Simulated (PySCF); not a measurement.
Gas-phase reaction: HPO3 + 2 PO + H2O → 3 HPO2

Computed with PySCF and rigid-rotor harmonic-oscillator thermochemistry at 1 bar. † marks an energy on the PBE0/def2-TZVP geometry and frequencies; other levels use their own. CCSD(T) freezes the core. 6-31G* has spherical d functions here. Open shells (unrestricted): PO (multiplicity 2, electronic degeneracy 4); the rest are closed-shell singlets. Spin-orbit splitting is ignored; it lowers the true energy and changes the entropy of PO. B3LYP is the form with VWN-RPA correlation. HPO3, HPO2: computed as isolated molecules; such fragments, hydroxides, amides, oligomers or adducts are transient or little studied in the gas. CCSD(T) isn't extrapolated to the basis-set limit; its ΔH°(298 K) is -359.4 kJ in def2-SVP and -371.3 kJ in def2-TZVPP. The harmonic model lacks anharmonicity and excited electronic states, which grow with temperature; levels with a mode under 35 cm⁻¹ are left out. Internal rotation in HPO3, HPO2 is treated as a harmonic vibration of one conformer, which makes the entropy rough.

ΔH° and ΔS° at 298 K: B3LYP/6-31G* -388 kJ, -131 J/K; BLYP/def2-TZVP† -370 kJ, -131 J/K; CCSD(T)/def2-SVP† -359 kJ, -131 J/K; CCSD(T)/def2-TZVPP† -371 kJ, -131 J/K; HF/6-31G* -316 kJ, -132 J/K.

Task: With the heat capacities included, give log10 K (1 bar) at 600, 1200, 1400, 1600, 2500 K from B3LYP/6-31G*, BLYP/def2-TZVP†, CCSD(T)/def2-SVP†, CCSD(T)/def2-TZVPP†, HF/6-31G*.

Result: 
| T (K) | B3LYP/6-31G* | BLYP/def2-TZVP† | CCSD(T)/def2-SVP† | CCSD(T)/def2-TZVPP† | HF/6-31G* |
|---|---|---|---|---|---|
| 600 | 26.9 | 25.4 | 24.4 | 25.5 | 20.6 |
| 1200 | 10.1 | 9.4 | 8.9 | 9.4 | 6.9 |
| 1400 | 7.7 | 7.1 | 6.7 | 7.2 | 5.0 |
| 1600 | 6.0 | 5.4 | 5.1 | 5.5 | 3.5 |
| 2500 | 1.6 | 1.2 | 1.0 | 1.3 | -0.1 |
